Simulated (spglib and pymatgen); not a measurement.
# LiNdSn structure problem

This cell was written in a non-standard basis with a shifted origin.

```xyz
24
Lattice="4.7767 8.2735 7.6804 9.5534 0.0000 0.0000 -9.5534 0.0000 -7.6804" Properties=species:S:1:pos:R:3 pbc="T T T"
Li     0.8613     7.6779     1.3485
Li    -3.9154     4.9201    -2.4917
Li     8.0282     3.5402     2.3278
Li     0.8613     4.9181    -1.5124
Li     5.6380     7.6801     2.3278
Li     3.2479     3.5402     2.3278
Li    -1.5252     0.7845    -1.5124
Li     3.2479     0.7845    -1.5124
Nd     8.2125     6.4065     3.9193
Nd    -3.9154     1.9475    -3.7611
Nd     0.8613     2.1624    -3.7046
Nd     3.0636     6.4065     3.9193
Nd     0.8613     2.1624     0.1356
Nd     3.4357     6.1916     0.0791
Nd    -1.7131     6.1916     0.0791
Nd     5.6380     2.3772     0.0791
Sn    -1.5362     3.5466    -1.9705
Sn    -6.2945     0.7781    -5.8107
Sn     5.6380     7.6674     5.7099
Sn     5.6380     4.9201     2.1832
Sn     3.2589     3.5466    -1.9705
Sn    10.4147     7.6779     6.0234
Sn     0.8613     4.9308     1.8697
Sn    -1.5362     0.7781    -5.8107
```

Task: Determine the space group and list the independent atoms.

Result: Hexagonal, point group 6mm, Pearson symbol hP24; the primitive cell holds 24 atoms. Sites, in one of the equivalent choices of origin:

Space group P6₃mc (No. 186); a = 9.5534 Å, b = 9.5534 Å, c = 7.6804 Å, α = 90.00°, β = 90.00°, γ = 120.00°

| atom | site | symmetry | x | y | z |
|---|---|---|---|---|---|
| Li | 6c | .m. | 0.1665 | 0.3331 | 0.2883 |
| Li | 2b | 3m. | 0.6667 | 0.3333 | 0.1608 |
| Nd | 6c | .m. | 0.5130 | 0.0260 | 0.4955 |
| Nd | 2a | 3m. | 0.0000 | 0.0000 | 0.0029 |
| Sn | 6c | .m. | 0.3346 | 0.1673 | 0.2287 |
| Sn | 2b | 3m. | 0.3333 | 0.6667 | 0.2695 |

The structure is the DFT-relaxed one (GGA, GGA+U or r2SCAN) of Materials Project entry mp-1191015. Worked out with spglib and pymatgen to 0.01 Å.
